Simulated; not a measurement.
# Is TaSiAu in the AlB2 type a stable metal?, part 2 of 3

Question: is the lattice of TaSiAu in the AlB2 type stable, and if so, what are its coupling constant and resistivity?

DFT PBE, scalar-relativistic, plane waves, PAW; PAW set soft_1.

So far. Step 3 (Relaxation): The largest force is now zero by symmetry and the largest stress component 0.0011 GPa. Step 4 (Relaxing tightly for phonons): The largest force is now zero by symmetry and the largest stress component 0.0013 GPa, small enough for phonons. The relaxed cell has a = 4.103, c = 3.451 Å (conventional setting).

The structure was built from a prototype and need not be the compound's stable phase.

## Step 5: Phonons by linear response: q 2×2×2, k 4×4×4

Couplings are defined for a stable lattice alone, so phonons come first.

Contents of input.yaml:

```yaml
crystal:
  lattice:
    - [4.1033800868, -3.0156e-06, 0.0]
    - [-2.0516874318, 3.5536329043, 0.0]
    - [0.0, 0.0, 3.4508876207]
  atoms:
    - { symbol: Ta, position: [0.0, 0.0, 0.0] }
    - { symbol: Si, position: [0.3333333333, 0.6666666667, 0.5] }
    - { symbol: Au, position: [0.6666666667, 0.3333333333, 0.5] }
kpoints:
  mp_grid: { grid: [4, 4, 4] }
hamiltonian:
  xc: pbe
  pseudopotentials: { kind: paw, paw: { folder: soft_1 } }
scf:
  occupations: { method: methfessel_paxton, width: 0.2 }
output:
  eigenvalues: true
phonons:
  method: dfpt
  qmesh: [2, 2, 2]
  temperatures: { t_max: 1000, t_step: 50 }
  qpath:
    path:
      - [[0.0, 0.0, 0.0], [0.5, 0.0, 0.0], [0.33333333, 0.33333333, 0.0], [0.0, 0.0, 0.0], [0.0, 0.0, 0.5], [0.5, 0.0, 0.5], [0.33333333, 0.33333333, 0.5], [0.0, 0.0, 0.5]]
      - [[0.5, 0.0, 0.5], [0.5, 0.0, 0.0]]
      - [[0.33333333, 0.33333333, 0.5], [0.33333333, 0.33333333, 0.0]]
    npoints: 10
```

Launch:

```
$ dft run input.yaml --threads 4 --pin off --max-ram 12288MiB --backend cpu --events-out ev --progress --plain --runs-dir out
```

Numbers of over 12 decimals in the logs are rounded to 6 here.

What it wrote:

```text
Warning: phonons: the dynamical matrix that this run interpolates holds no multipole term above the dipole-dipole one, and a site of this crystal is no centre of inversion, so its interpolated transverse optical and acoustic branches and sound speeds can stay off near Gamma, and the density of states and the thermodynamics with them. What a run solves at a wave vector of phonons.qpoints, Gamma apart, where the deck admits one, is free of this, and under fd what a larger phonons.supercell samples
[...]
Crystal: 3 atoms, lattice volume = 50.320 Å³
Basis set: ecut = 420 eV, 971 PW (Γ), exchange–correlation on 60×60×48 points (8 copies of the dense FFT grid, shifted against one another)
Bands: 22, of which v1, the nominal top of the filled ones, is band 18 counted from 1 (17 counted from 0)
Symmetry: 12 space group operations
k-points: 12 of 64 (time reversal used)
[...]
SCF iter   1: F=—  HF=-23729.090780 eV  |F-HF|=—  |Δ(HF+E_count)|=         —  Δρ=2.71e-1  dr2=6.97e1  ethr=3.10e-3  ⟨swp⟩=5.0  Hψ=1092  notcnv=0
[...]
SCF iter  12: F=-23720.174760 eV  HF=-23720.174760 eV  |F-HF|=3.64e-12  |Δ(HF+E_count)|=  3.64e-12  S|Δr|=    0.00e0  Δρ=1.97e-8  dr2=2.51e-13  ethr=1.00e-12  ⟨swp⟩=5.3  Hψ=1084  notcnv=0
[...]
SCF 1 converged in 12 iterations: F = -23720.174760 eV  dr2 = 2.51e-13
[...]
SCF iter   3: F=-23720.174760 eV  HF=-23720.174760 eV  |F-HF|=7.28e-12  |Δ(HF+E_count)|=  2.18e-11  S|Δr|=    0.00e0  Δρ=1.20e-7  dr2=5.20e-12  ethr=1.00e-12  ⟨swp⟩=3.4  Hψ=665  notcnv=0
SCF 2 converged in 3 iterations: F = -23720.174760 eV  dr2 = 5.20e-12
phonons: the bands overlap, so this run is a metal and interpolates without the dipole-dipole term. If the crystal is really an insulator or semiconductor, its LO-TO splitting is missing
NSCF: frozen V_eff on 12 k-points
[...]
DFPT response loops at q = (0, 0, 0) (fractional): preconditioner auto → Kerker (q_TF=auto, 2.580 Å⁻¹) (partly filled bands, converged f_vac=0.000); β = 1.00, the filter's whole step (`scf.mixing.beta` (0.50) is not read by the response loops under this deck's `scf.mixing.preconditioner`; to damp them name `kerker` or `kerker_dos`, under which they read `scf.mixing.beta`, and type it under 1.00, their step now; both keys bind the ground state too); Broyden in place of MSR1
[...]
SCF converged after 12 iterations
Stability not checked: this state was not tested for a lower state beside it, because cold or Methfessel-Paxton smearing, or corrected tetrahedra, fill the levels in a way that the test cannot read (fill_not_monotonic; see scf.lower_state_search)
Free energy (F): -23720.174760 eV
[...]
Internal energy: -23720.175998 eV  (E = F + TS)
E sigma→0 (E₀):  -23720.175069 eV
Entropy (-TS):   0.001238 eV (0.413 meV/atom)
Fermi energy:    17.711244 eV
[...]
--- Band table (eV; the first three rows and the last of 12) ---
  k-point 0: bands = [... 14 lower, 15.3604, 15.3604, 15.7279, 18.0399, 18.5180, 18.5180, 19.5549, 21.6232]
  k-point 1: bands = [... 14 lower, 14.7374, 16.0766, 16.0766, 17.5453, 18.0331, 18.0331, 19.9079, 21.4422]
  k-point 2: bands = [... 14 lower, 13.3206, 17.1061, 17.1061, 17.9795, 17.9795, 19.6798, 19.6798, 20.0834]
  k-point 11: bands = [... 14 lower, 13.4144, 14.3634, 14.3894, 15.3043, 18.6845, 19.7355, 19.8879, 21.1543]
--- Phonons (Γ-DFPT): 6 representative perturbations + reference (Σ response iterations 18) ---
  ASR residual: 2.161e-5 → 0.000e0 eV/Å²; symmetrization residual: 7.207e-6 eV/Å²
  ASR residual per site (eV/Å²): 6.45e-6 2.16e-5 1.67e-5
  Γ frequencies (cm⁻¹): 0.00 0.00 0.00 45.25 132.62 132.62 174.87 389.46 389.46
--- Phonons (arbitrary-q DFPT): 4 irreducible q on the 2×2×2 mesh ---
  q = [0.0000, 0.0000, 0.0000] (star 1, of the zone-centre solve; hermiticity 8.50e-7, symmetrization 8.56e-8): -0.00 -0.00 0.00 45.25 132.62 132.62 174.87 389.46 389.46
  q = [0.0000, 0.0000, -0.5000] (star 1, 6 solved perturbations in 126 linear systems a pass and spin channel, the states on 30 of 64 k-point pairs; hermiticity 8.04e-7, symmetrization 1.19e-7): 97.82 97.82 101.76 101.76 109.33 123.66 188.95 389.02 389.02
[...]
sum rule: each row above includes the acoustic sum rule's correction from the zone centre's row sums; it moved no ω² by more than (0.46 cm⁻¹)²
  mesh force constants: q→R imaginary residual 1.52e-17; ASR residual 2.161e-5 → 0.000e0 eV/Å²; symmetrization residual 2.132e-14 eV/Å²
  interpolated dispersion: 93 rows × 9 modes
  density of states and harmonic sums: on the 18×18×18 q-mesh, interpolated from the force constants of a 2×2×2 supercell (no non-analytic term)
  largest difference from the sums on the solved wave vectors: F 2.79e-1 eV, S 3.68e-4 and C_V 8.86e-5 eV/K
  zero-point energy: 0.095080 eV/cell   skipped modes (ω ≤ 0): 50, of them read as no rigid motion or as one in doubt: 47 (9.671e-2 modes/cell left out, lowest -25.79 cm⁻¹)   left out of the sums: 1.08e-2 of the cell's modes: C_V's classical limit lies that fraction below 3 k_B per atom; for a crystal, a wire or a layer, F and S can be off by more, and a phonons.interpolated_qmesh denser along its periods is the remedy for the sampling
```

It took 10 s on 4 threads of AMD EPYC 9B45 (Zen 5), shared host; peak memory 0.58 GiB.

Numbers from this step:

```
share of imaginary modes in the plain interpolation between solved wavevectors : 0.0112
highest frequency, solved or plainly interpolated                              : 415.5 cm⁻¹
```

Solved on the 2×2×2 mesh alone; all other wavevectors are interpolated. The phonon branches at the labelled points (cm⁻¹):

```csv
point,branch 1,branch 2,branch 3,branch 4,branch 5,branch 6,branch 7,branch 8,branch 9
Γ,0,0,0,45,133,133,175,390,390
halfway,-16,46,78,78,130,137,163,391,397
M,-21,64,91,122,127,133,153,392,405
halfway,32,76,90,108,118,131,169,388,408
K,60,77,91,98,113,127,178,386,410
halfway,10,54,83,84,120,148,159,390,400
Γ,0,0,0,45,133,133,175,390,390
halfway,56,56,73,104,125,125,178,389,389
A,98,98,102,102,109,124,189,389,389
halfway,62,88,88,103,125,149,191,394,398
L,-26,78,93,105,135,164,192,399,408
halfway,-10,64,92,114,142,161,192,395,412
H,21,58,81,128,146,158,191,392,416
halfway,57,75,98,102,131,151,191,393,403
A,98,98,102,102,109,124,189,389,389
jump to L,-26,78,93,105,135,164,192,399,408
halfway,39,45,98,120,120,159,167,396,406
M,-21,64,91,122,127,133,153,392,405
jump to H,21,58,81,128,146,158,191,392,416
halfway,51,67,67,121,131,158,174,389,413
K,60,77,91,98,113,127,178,386,410
```

The phonon branches as a text plot (rows in cm⁻¹):

```
    406 |    **********              ************   *************
    388 |*****************************   ***********  ***********
    370 |
    351 |
    333 |
    314 |
    296 |
    278 |
    259 |
    241 |
    222 |
    204 |
    186 |         **         *************************     **  **
    167 |****   **  ** ******         *****         ****   ****
    149 |    ***     ***            **   ********      ********
    130 |************  ******** *********  ** *******************
    112 |     * *******       ****** ******  **  ********     ***
     94 |    **********      * ************  **************     *
     75 |  **   ****** *      ***  ** **** **  ***  *      ******
     57 | *  ***  **  * ** ****      *    ******     ************
     39 |****    *  ** **** **        *       *        *    *
     20 |**           *  ****              ***       ** *  *
      2 |*      *         *               *
    -17 | ******       ***             ***          *    **
         Γ     M   K      Γ      A      L  H      A|L    M|H    K
```

Lowest modes at the softest wavevector of the mesh. Modes at q = (0.000, 0.500, 0.500), with each element's share of the kinetic energy (negative means imaginary):

```csv
mode,frequency (cm⁻¹),Ta %,Si %,Au %
1,-25.8,64,3,33
2,77.7,0,12,88
3,92.7,74,0,26
4,105.1,100,0,0
5,134.7,25,11,64
6,163.5,25,2,72
```

Displacements in mode 1 (-25.8 cm⁻¹), the largest set to 1, in the home cell:
```
Ta1 0.00 1.00 0.00
Si2 0.00 0.00 0.56
Au3 0.00 0.00 0.69
```

Displacements in mode 4 (105.1 cm⁻¹), the largest set to 1, in the home cell:
```
Ta1 1.00 0.00 0.00
Si2 0.00 0.00 0.00
Au3 0.00 0.00 0.00
```

Among the solved wavevectors the lowest mode, translations apart, is -25.8 cm⁻¹, imaginary.

## Step 6: Lattice stability: q 3×3×2, k 6×6×6

An imaginary mode on so few k-points may come from the sampling, so the phonons are repeated with another q and k mesh.

Changes to input.yaml since step 5:

```diff
@@ -10,3 +10,3 @@
 kpoints:
-  mp_grid: { grid: [4, 4, 4] }
+  mp_grid: { grid: [6, 6, 6] }
 hamiltonian:
@@ -20,3 +20,3 @@
   method: dfpt
-  qmesh: [2, 2, 2]
+  qmesh: [3, 3, 2]
   temperatures: { t_max: 1000, t_step: 50 }
```

What it wrote:

```text
[...]
Crystal: 3 atoms, lattice volume = 50.320 Å³
Basis set: ecut = 420 eV, 971 PW (Γ), exchange–correlation on 60×60×48 points (8 copies of the dense FFT grid, shifted against one another)
Bands: 22, of which v1, the nominal top of the filled ones, is band 18 counted from 1 (17 counted from 0)
Symmetry: 12 space group operations
k-points: 28 of 216 (time reversal used)
[...]
SCF iter   1: F=—  HF=-23729.028873 eV  |F-HF|=—  |Δ(HF+E_count)|=         —  Δρ=2.68e-1  dr2=6.77e1  ethr=3.10e-3  ⟨swp⟩=5.0  Hψ=2525  notcnv=0
[...]
SCF iter  11: F=-23720.160027 eV  HF=-23720.160027 eV  |F-HF|=1.09e-11  |Δ(HF+E_count)|=  7.64e-11  S|Δr|=    0.00e0  Δρ=8.95e-8  dr2=5.72e-12  ethr=1.00e-12  ⟨swp⟩=4.3  Hψ=3126  notcnv=0
SCF 1 converged in 11 iterations: F = -23720.160027 eV  dr2 = 5.72e-12
[...]
SCF iter   4: F=-23720.160027 eV  HF=-23720.160027 eV  |F-HF|=0.00e0  |Δ(HF+E_count)|=  3.64e-12  S|Δr|=    0.00e0  Δρ=4.79e-8  dr2=9.24e-13  ethr=1.00e-12  ⟨swp⟩=2.3  Hψ=1328  notcnv=0
SCF 2 converged in 4 iterations: F = -23720.160027 eV  dr2 = 9.24e-13
[...]
SCF converged after 11 iterations
[...]
Free energy (F): -23720.160027 eV
[...]
Internal energy: -23720.164336 eV  (E = F + TS)
E sigma→0 (E₀):  -23720.161104 eV
Entropy (-TS):   0.004309 eV (1.436 meV/atom)
Fermi energy:    17.644211 eV
[...]
--- Band table (eV; the first three rows and the last of 28) ---
  k-point 0: bands = [... 14 lower, 15.3646, 15.3646, 15.7055, 18.0493, 18.5015, 18.5015, 19.5622, 21.6188]
  k-point 1: bands = [... 14 lower, 15.5698, 15.6974, 15.6974, 17.1101, 18.2053, 18.2053, 19.7439, 22.0883]
  k-point 2: bands = [... 14 lower, 13.9367, 16.5299, 16.5299, 17.9201, 17.9201, 18.4063, 20.1321, 20.6766]
  k-point 27: bands = [... 14 lower, 13.3782, 14.0589, 14.5408, 15.4757, 18.9395, 19.5857, 20.3072, 20.5019]
[...]
ASR residual: 2.407e-5 → 0.000e0 eV/Å²; symmetrization residual: 7.919e-6 eV/Å²
  ASR residual per site (eV/Å²): 2.14e-5 2.41e-5 2.35e-5
  Γ frequencies (cm⁻¹): -30.72 0.00 0.00 0.00 135.93 135.93 175.94 388.52 388.52
--- Phonons (arbitrary-q DFPT): 6 irreducible q on the 3×3×2 mesh ---
[...]
interpolated dispersion: 93 rows × 9 modes
[...]
```

Wall time 42 s (4 threads); peak memory 0.8 GiB; 2.6 min of CPU time.

Numbers from this step:

- share of imaginary modes in the plain interpolation between solved wavevectors: 0.0297
- highest frequency, solved or plainly interpolated: 414.5 cm⁻¹

Solved on the 3×3×2 mesh alone; all other wavevectors are interpolated. The phonon branches at the labelled points (cm⁻¹):

```csv
point,branch 1,branch 2,branch 3,branch 4,branch 5,branch 6,branch 7,branch 8,branch 9
Γ,-31,0,0,0,136,136,176,388,388
halfway,-16,45,72,75,132,142,161,394,403
M,-37,56,92,118,128,141,152,394,414
halfway,20,71,88,108,114,140,166,391,414
K,66,71,86,92,106,139,174,388,413
halfway,15,57,75,79,125,150,157,393,406
Γ,-31,0,0,0,136,136,176,388,388
halfway,55,55,68,98,127,127,180,389,389
A,95,95,104,104,104,121,194,389,389
halfway,70,82,87,103,120,148,196,394,395
L,-26,74,85,97,130,164,189,399,403
halfway,-38,58,88,112,136,160,184,398,405
H,-48,52,80,131,141,153,177,398,407
halfway,60,69,98,100,125,150,194,394,398
A,95,95,104,104,104,121,194,389,389
jump to L,-26,74,85,97,130,164,189,399,403
halfway,33,36,90,118,120,160,167,397,409
M,-37,56,92,118,128,141,152,394,414
jump to H,-48,52,80,131,141,153,177,398,407
halfway,28,59,71,121,127,156,168,393,410
K,66,71,86,92,106,139,174,388,413
```

The phonon branches as a text plot (rows in cm⁻¹):

```
    405 |  **************            ***********    *************
    386 |*****************************         *****     **  ****
    366 |
    347 |
    328 |
    309 |
    289 |
    270 |
    251 |
    232 |
    212 |
    193 |                      ***********    *******
    174 |***     *****  *******           ****       **    ******
    155 |   *****    ***             ***********    ***********
    135 |************  ********    ** ********* **  *    ***** **
    116 |     ****** **        *******    *  ******* ******  ****
     97 |    **********       ************    *************     *
     78 |   **   *******     * **  ****** **** ***  *      ******
     58 |  * **** **  ***    **      *   *******     *  *********
     39 | ***       ** ***  **        *               **      *
     20 |**      *    ** ****                         **     *
      1 |***            ***                   *      *
    -19 |*  *   *         **           **           *   *
    -38 |    ***                         *****           ****
         Γ     M   K      Γ      A      L  H      A|L    M|H    K
```

Lowest modes at the softest wavevector of the mesh. Modes at q = (-0.333, -0.333, 0.500), with each element's share of the kinetic energy (negative means imaginary):

```csv
mode,frequency (cm⁻¹),Ta %,Si %,Au %
1,-47.6,64,0,36
2,52.5,25,6,68
3,79.8,93,7,0
4,130.8,74,6,20
5,141.0,36,0,64
6,152.8,0,0,100
```

Displacements in mode 1 (-47.6 cm⁻¹), the largest set to 1, in the home cell (x, y, z of the real part, then of the imaginary part):
```
Ta1  0.85  0.49  0.00 -0.49  0.85  0.00
Si2  0.00  0.00  0.00  0.00  0.00  0.00
Au3  0.00  0.00  1.00  0.00  0.00  0.00
```

Displacements in mode 6 (152.8 cm⁻¹), the largest set to 1, in the home cell (x, y, z of the real part, then of the imaginary part):
```
Ta1  0.00  0.00  0.00  0.00  0.00  0.00
Si2  0.00  0.00  0.00  0.00  0.00  0.00
Au3  0.87  0.50  0.00 -0.50  0.87  0.00
```

The modes has structure finer than the step of the table below, so its rows give means over 10 cm⁻¹, whole bins alone (the curve runs from -57.1 to 437 cm⁻¹). Peaks (cm⁻¹: height): Au 57.8: 0.0248, 88.9: 0.0172, 126.2: 0.0259, 157.2: 0.033, 393.3: 0.00968; Si 185.2: 0.0175, 393.3: 0.105; Ta 54.7: 0.0203, 88.9: 0.0397, 107.5: 0.0345, 160.3: 0.0128.

Phonopy on the run's constants, 15x15x17 mesh, Gaussian sigma 3.5 cm⁻¹. Table of modes by wavenumber; means over each step; values in 1/cm⁻¹/cell:

```csv
wavenumber (cm⁻¹),Au,Si,Ta
-50,1.8e-4,1.4e-6,3.1e-4
-40,0.00120,4.8e-5,0.00182
-30,0.00300,2.4e-4,0.00370
-20,0.00285,3.2e-4,0.00330
-10,0.00345,2.6e-4,0.00417
0,0.00133,1.3e-4,0.00138
10,0.00445,5.9e-4,0.00412
20,0.00788,9.1e-4,0.00741
30,0.0104,0.00126,0.0104
40,0.00994,0.00114,0.0103
50,0.0184,0.00224,0.0165
60,0.0221,0.00288,0.0169
70,0.0141,0.00269,0.0110
80,0.0128,0.00343,0.0187
90,0.0162,0.00501,0.0355
100,0.0138,0.00468,0.0275
110,0.0207,0.00551,0.0324
120,0.0237,0.00517,0.0283
130,0.0224,0.00390,0.0214
140,0.0136,0.00743,0.00977
150,0.0186,0.0111,0.00913
160,0.0282,0.00962,0.0118
170,0.0108,0.0127,0.00773
180,0.00290,0.0168,0.00411
190,0.00137,0.0147,0.00185
200,2.8e-4,0.00302,2.7e-4
210,1.9e-6,1.9e-5,9.5e-7
220,0,0,0
230,0,0,0
240,0,0,0
250,0,0,0
260,0,0,0
270,0,0,0
280,0,0,0
290,0,0,0
300,0,0,0
310,0,0,0
320,0,0,0
330,0,0,0
340,0,0,0
350,0,0,0
360,0,0,0
370,1.5e-7,9.0e-7,0
380,3.0e-4,0.00323,3.6e-6
390,0.00592,0.0640,7.3e-5
400,0.00591,0.0716,1.2e-4
410,0.00292,0.0401,8.7e-5
420,3.5e-4,0.00500,3.1e-6
430,1.2e-6,1.0e-5,0
```

No LO-TO term; unit eigenvectors of the mass-weighted matrix. Modes at Γ, with each element's share of the kinetic energy (negative means imaginary):

```csv
mode,frequency (cm⁻¹),symmetry,Ta %,Si %,Au %
1,-30.7,A2'',5,67,28
2,0.0,unnamed,45,7,49
3,0.0,unnamed,45,7,49
4,0.0,unnamed,45,7,49
5,135.9,E',55,4,40
6,135.9,E',55,4,40
7,175.9,A2'',50,26,23
8,388.5,E',0,89,11
9,388.5,E',0,89,11
```

Displacements in mode 1 (-30.7 cm⁻¹), the largest set to 1:
```
Ta1  0.00  0.00  0.11
Si2  0.00  0.00  1.00
Au3  0.00  0.00 -0.24
```

Displacements in mode 8 (388.5 cm⁻¹), the largest set to 1:
```
Ta1  0.01 -0.01  0.00
Si2 -0.55  1.00  0.00
Au3  0.07 -0.13  0.00
```

Among the solved wavevectors the lowest mode, translations apart, is -47.6 cm⁻¹, imaginary.

(Continued in part 3 of 3.)

[Logs are printed without paths, hosts, clocks, repeated set-up lines and the standing remarks that a program may print on its own settings, such as how far it seeks lower states.]

[Hosts, paths, dates, database ids (printed as entryN), source tags and the programs' standing remarks are cut or masked in the printed files.]
